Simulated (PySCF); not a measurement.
Gas-phase reaction: 4 GeH4 + H2 + C4H6 (butadiene) = 4 CH3GeH3

Computed with PySCF (xtb for GFN2) and rigid-rotor harmonic-oscillator thermochemistry at 1 bar. † marks an energy on the PBE0/def2-TZVP geometry and frequencies; other levels use their own. MP2 freezes the core. 6-31G* has spherical d functions here. All species are closed-shell singlets. Ge: all electrons, no relativistic terms. MP2 isn't extrapolated to the basis-set limit; its ΔH°(298 K) is -289.9 kJ in def2-SVP and -325.9 kJ in def2-TZVPP. The harmonic model lacks anharmonicity and excited electronic states, which grow with temperature; levels with a mode under 35 cm⁻¹ are left out. Internal rotation in C4H6 (butadiene), CH3GeH3 is treated as a harmonic vibration of one conformer, which makes the entropy rough.

| level | ΔE electronic, kJ | ΔH°(298 K), kJ | ΔS°(298 K), J/K | ΔG°(1200 K), kJ |
|---|---|---|---|---|
| GFN2-xTB | -266 | -215 | -198 | 23 |
| HF/6-31G* | -325 | -268 | -201 | -26 |
| HF/def2-TZVP† | -312 | -260 | -199 | -22 |
| MP2/def2-SVP† | -343 | -290 | -199 | -52 |
| MP2/def2-TZVPP† | -379 | -326 | -199 | -88 |
| PBE/def2-SVP | -333 | -282 | -199 | -45 |
| PBE0/def2-SVP† | -364 | -311 | -199 | -74 |
| r2SCAN/def2-TZVP† | -352 | -299 | -199 | -61 |
| ωB97X-V/def2-TZVP† | -367 | -314 | -199 | -76 |
ΔH° is lowest at MP2/def2-TZVPP† and highest at GFN2-xTB. No reference value is set beside these.
